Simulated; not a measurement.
# BaInSn, from a guessed structure to a relaxed one, part 2 of 2

Starting from a made-up structure for BaInSn, the aim is the relaxed cell, its shortest contacts and, where a second run follows, its electronic structure.

DFT, PBE, plane-wave PAW, files of the set soft_1, scalar-relativistic, no spin, cell and ions relaxed at zero pressure; PAW set soft_1 (the session's first sound run).

So far: Set-up; Relaxing cell and atoms. The relaxed cell has a = 4.903, c = 5.215 Å (conventional setting).

### Step 3. Electronic structure of the relaxed cell

A second self-consistent run takes a narrower smearing and the mesh shown in its input; the bands follow along the standard path of the relaxed lattice.

This step: DFT, PBE, plane-wave PAW, files of the set soft_1, scalar-relativistic, no spin, bands and density of states at the relaxed cell; PAW set soft_1.

File input.yaml:

```yaml
crystal:
  lattice:
    - [4.9030290655, 0.0, 0.0]
    - [-2.4515145328, 4.2461477262, 0.0]
    - [0.0, 0.0, 5.2153755571]
  atoms:
    - { symbol: Ba, position: [0.0, 0.0, 0.9980587274] }
    - { symbol: Sn, position: [0.6666666667, 0.3333333333, 0.4294172557] }
    - { symbol: In, position: [0.3333333333, 0.6666666667, 0.5706240169] }
kpoints:
  mp_grid: { grid: [8, 8, 6] }
  band_path:
    path:
      - [[0.0, 0.0, 0.0], [0.5, 0.0, 0.0], [0.33333333, 0.33333333, 0.0], [0.0, 0.0, 0.0], [0.0, 0.0, 0.5], [0.5, 0.0, 0.5], [0.33333333, 0.33333333, 0.5], [0.0, 0.0, 0.5]]
      - [[0.5, 0.0, 0.5], [0.5, 0.0, 0.0]]
      - [[0.33333333, 0.33333333, 0.0], [0.33333333, 0.33333333, 0.5]]
    npoints: 8
scf:
  occupations: { method: fermi_dirac, width: 0.03 }
  n_extra_bands: 7
hamiltonian:
  xc: pbe
  pseudopotentials: { kind: paw, paw: { folder: soft_1 } }
output:
  forces: true
  stress: true
  write_bands: true
  dos: { projected: true }
  write_density: true
  write_potential: true
  elf: true
  volumetric_format: npy
```

The run is started by

```bash
> dft run input.yaml --threads 4 --pin off --max-ram 8192MiB --backend cpu --events-out ev --progress --plain --runs-dir out
```

Numbers of over 12 decimals in the logs are rounded to 6 here.

What it wrote:

```text
[...]
Crystal: 3 atoms, lattice volume = 108.579 Å³
Basis set: ecut = 420 eV, 2123 PW (Γ), exchange–correlation on 72×72×72 points (8 copies of the dense FFT grid, shifted against one another)
Bands: 26, of which v1, the nominal top of the filled ones, is band 19 counted from 1 (18 counted from 0)
Symmetry: 6 space group operations
[...]
k-points: 50 of 384 (time reversal used)
[...]
SCF iter   1: F=—  HF=-17574.569189 eV  |F-HF|=—  |Δ(HF+E_count)|=         —  Δρ=3.10e-2  dr2=3.05e0  ethr=3.10e-3  ⟨swp⟩=12.1  Hψ=9435  notcnv=0
[...]
SCF iter  10: F=-17573.519676 eV  HF=-17573.519676 eV  |F-HF|=5.01e-9  |Δ(HF+E_count)|=   3.46e-9  Δρ=3.17e-6  dr2=2.24e-8  ethr=2.70e-10  ⟨swp⟩=18.9  Hψ=10203  notcnv=0
SCF 1 converged in 10 iterations: F = -17573.519676 eV  dr2 = 2.24e-8
[...]
NSCF: frozen V_eff on 75 k-points
SCF converged after 10 iterations
Free energy (F): -17573.519676 eV
[...]
Internal energy: -17573.513603 eV  (E = F + TS)
E sigma→0 (E₀):  -17573.516640 eV
Entropy (-TS):   -0.006073 eV (-2.024 meV/atom)
Fermi energy:    8.332430 eV
[...]
--- Forces (eV/Å), atoms counted from 1 ---
  atom   1  Ba     0.00000000     0.00000000    -0.00672827
  atom   2  Sn     0.00000000    -0.00000000    -0.00644209
  atom   3  In    -0.00000000     0.00000000     0.01315899
  max |Σ_I F_I| component: 1.14e-5 eV/Å
--- Stress (GPa, compression-positive) ---
       -0.013623      -0.000000       0.000000
       -0.000000      -0.013623       0.000000
        0.000000       0.000000      -0.006272
  P = ⅓ Tr σ = -0.0112 GPa (-0.112 kbar)
--- Band table (eV; the first three rows and the last of 50) ---
  k-point 0: bands = [... 15 lower, 6.2374, 7.5364, 7.5364, 8.1724, 8.7395, 11.0273, 11.0273, 11.5503, ... 3 higher]
  k-point 1: bands = [... 15 lower, 5.8016, 7.6453, 7.6453, 7.9988, 9.3849, 10.3062, 10.3062, 11.5949, ... 3 higher]
  k-point 2: bands = [... 15 lower, 5.0591, 7.9191, 7.9191, 8.0776, 9.6663, 9.6663, 10.3045, 10.8355, ... 3 higher]
  k-point 49: bands = [... 15 lower, 2.8623, 6.1779, 7.1246, 7.6390, 10.7449, 10.9310, 11.7013, 12.2287, ... 3 higher]
```

The job ended after 15 s (4 threads of Arm Neoverse N1, shared host; peak memory 0.48 GiB).

In the SCF lines HF is the Harris–Foulkes energy and dr2 the Hartree energy of the density residual, in eV; the loop may stop once dr2 is under the threshold and the program's other checks hold. Hψ counts applications of the Hamiltonian.

Numbers from this step:

| Item | Value |
| --- | --- |
| free energy | -17573.5197 eV |
| energy at zero smearing | -17573.5166 eV |
| smearing term TS | 0.006073 eV |
| Fermi energy | 8.332 eV |
| pressure | -0.01117 GPa |

From bands.tsv, the bands that come nearest the Fermi level along the path, at its corners, in eV from the Fermi level:

| point | band 16 | band 17 | band 18 | band 19 | band 20 | band 21 | band 22 | band 23 |
| --- | --- | --- | --- | --- | --- | --- | --- | --- |
| Γ | -2.10 | -0.80 | -0.80 | -0.16 | 0.41 | 2.69 | 2.69 | 3.22 |
| M | -5.47 | -1.44 | -1.34 | 0.17 | 1.18 | 2.17 | 2.44 | 3.61 |
| K | -5.42 | -3.04 | -0.70 | -0.21 | 2.24 | 2.29 | 2.78 | 4.33 |
| Γ | -2.10 | -0.80 | -0.80 | -0.16 | 0.41 | 2.69 | 2.69 | 3.22 |
| A | -3.61 | -0.22 | -0.22 | -0.16 | 1.07 | 1.07 | 2.16 | 2.16 |
| L | -5.06 | -1.83 | -1.41 | -0.97 | 1.30 | 3.33 | 3.91 | 4.26 |
| H | -5.57 | -2.19 | -1.17 | -0.65 | 2.44 | 2.86 | 3.00 | 3.95 |
| A | -3.61 | -0.22 | -0.22 | -0.16 | 1.07 | 1.07 | 2.16 | 2.16 |
| L | -5.06 | -1.83 | -1.41 | -0.97 | 1.30 | 3.33 | 3.91 | 4.26 |
| M | -5.47 | -1.44 | -1.34 | 0.17 | 1.18 | 2.17 | 2.44 | 3.61 |
| K | -5.42 | -3.04 | -0.70 | -0.21 | 2.24 | 2.29 | 2.78 | 4.33 |
| H | -5.57 | -2.19 | -1.17 | -0.65 | 2.44 | 2.86 | 3.00 | 3.95 |

States per cell as run, both spins, in windows of 1 eV, from dos.tsv (zero at the Fermi level):

```csv
from,to,total
-8,-7,1.65
-7,-6,0.06
-6,-5,0.73
-5,-4,0.74
-4,-3,0.46
-3,-2,0.93
-2,-1,2.74
-1,0,1.32
0,1,1.20
1,2,1.98
2,3,2.95
```

Below -8 eV lie 28.3 more states.

Valence density in the ac plane at fractional y = 0.000, with atoms of Ba within 0.2 Å of it. It is the smooth field of the valence electrons, not physical close to the nuclei.

Ten even steps from '_' (0.0 e/Å³) to '@' (1.3 e/Å³), each cell a mean:
```
++%%%%--____________..++@@##
@@@@++..______________--##@@
++==::________________..::==
..________________________..
____________....____________
__________........__________
__________..........________
__________..........________
__________........__________
____________________________
::....__________________..::
%%**--..______________::++##
%%@@##::____________..==@@@@
==##@@--____________..**@@++
```
Columns run along a (4.9 Å), rows up along c (5.2 Å). Atoms in or near the plane, at fractional coordinates: Ba at (0.00, 0.00).

Electrostatic potential energy in the ac plane at fractional y = 0.000, with atoms of Ba within 0.2 Å of it. With pseudopotentials it is smooth inside the atoms' cores, unlike the true potential.

Values in eV, 14 rows by 14 columns, each cell a mean:
```
-53 -48 -26  -4   6   9  11  11  10   8   3 -12 -37 -52
-40 -30 -12   1   7  10  11  11  11   9   5  -3 -20 -36
-11  -6   1   6   9  10  11  11  11  10   8   4  -2  -9
  3   5   7   9  10  10  10  10  10  10   9   8   6   4
  8   9   9  10  10  10   9   9   9  10  10  10   9   8
 10  10  11  11  10   9   8   8   8   9  10  11  10  10
 11  11  11  11  10   8   7   7   8   9  10  11  11  11
 11  11  11  11  10   8   7   7   8   9  10  11  11  11
  9  10  10  10  10   9   8   8   9  10  10  10  10  10
  7   7   8   9  10  10  10  10  10  10  10   9   8   7
 -1   1   5   7   9  10  11  11  11  10   9   6   3   0
-24 -16  -4   4   8  10  11  11  11   9   7   1  -9 -21
-49 -40 -19  -1   6  10  11  11  10   8   4  -8 -29 -46
-53 -50 -30  -5   5   9  11  11  10   8   2 -15 -40 -53
```
Columns run along a (4.9 Å; values clipped at the 3rd and 97th percentile), rows up along c (5.2 Å). Atoms in or near the plane, at fractional coordinates: Ba at (0.00, 0.00).

ELF in the ac plane at fractional y = 0.000, with atoms of Ba within 0.2 Å of it. It is the smooth field of the valence electrons, not physical close to the nuclei.

Ten even steps from '_' (0.01) to '@' (0.85), each cell a mean:
```
__++@@%%::____..____++@@%%::
%%@@@@++..__::::..__::##@@@@
@@%%++::__::====--....--##@@
==::..__::==++++==--..__..--
______..--++++++++==::..____
____..::==++++++++==--::____
____..--==++++++++++==::..__
____..--==++++++++++==::..__
______::==++******++--..____
..____..--++******==::____..
##++::....==++**++::....==**
@@@@%%--__..--==--....++@@@@
==%%@@##..__......__--%%@@**
__--@@%%::__________++@@%%__
```
Columns run along a (4.9 Å), rows up along c (5.2 Å). Atoms in or near the plane, at fractional coordinates: Ba at (0.00, 0.00).

### Step 4. Results

```
space group, relaxed : P3m1
conventional cell    : a = 4.903, b = 4.903, c = 5.215 Å; α = 90.0°, β = 90.0°, γ = 120.0°
volume per atom      : 36.19 Å³ (guess 35.73)
```

**Reading.** BaInSn relaxes to P3m1 with a = 4.903, b = 4.903 and c = 5.215 Å. The guessed volume was near the relaxed one. The space group P3m1 was held in the relaxation, so the end point is a stationary structure within it and may be a saddle against distortions or other arrangements. Bands cross the Fermi level, so it is a metal or semimetal at this level. The electron count is odd, which forces that without spin polarisation or a larger cell. On the 8×8×6 mesh with the narrower smearing (relaxed on 7×7×5) the largest force component is 0.013 eV/Å and the largest stress component is 0.014 GPa, within the relaxation's thresholds of 0.015 eV/Å and 0.05 GPa. The cutoff wasn't tested. Spin-orbit coupling is left out, which can matter for elements this heavy. No dispersion term is used, so weakly bound directions may come out too long. Nothing here tests whether the compound is stable against decomposition.

[Logs are printed without paths, hosts, clocks, repeated set-up lines and the standing remarks that a program may print on its own settings, such as how far it seeks lower states.]

[Hosts, paths, dates, database ids (printed as entryN), source tags and the programs' standing remarks are cut or masked in the printed files.]
